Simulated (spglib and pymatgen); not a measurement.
# CsHS in I4/m

Space group I4/m (No. 87); a = b = 8.310 Å, c = 9.163 Å, α = β = γ = 90.00°

| atom | site | symmetry | x | y | z |
|---|---|---|---|---|---|
| Cs | 4d | -4.. | 0.0000 | 0.5000 | 0.2500 |
| Cs | 4e | 4.. | 0.0000 | 0.0000 | 0.2672 |
| H | 8h | m.. | 0.2418 | 0.0861 | 0.0000 |
| S | 8h | m.. | 0.2418 | 0.2487 | 0.0000 |

The cell is strained by +3 % along [100]; perpendicular directions and fractional coordinates are kept.

Q: What space group results, and how do the sites split?

A: Monoclinic, point group 2/m (order 4, from 8), Pearson symbol mS24. Sites in one of the equivalent settings:

Space group C2/m (No. 12); a = 11.9296 Å, b = 9.1629 Å, c = 8.3099 Å, α = 90.00°, β = 134.15°, γ = 90.00°

| atom | site | symmetry | x | y | z |
|---|---|---|---|---|---|
| Cs | 4h | 2 | 0.5000 | 0.2500 | 0.5000 |
| Cs | 4g | 2 | 0.0000 | 0.2672 | 0.0000 |
| H | 4i | m | 0.2418 | 0.0000 | 0.1558 |
| H | 4i | m | 0.0861 | 0.0000 | 0.3279 |
| S | 4i | m | 0.2487 | 0.0000 | 0.4905 |
| S | 4i | m | 0.2582 | 0.5000 | 0.0069 |

The structure is the DFT-relaxed one (GGA, GGA+U or r2SCAN) of Materials Project entry mp-1183955. (spglib and pymatgen; tolerance 0.01 Å.)
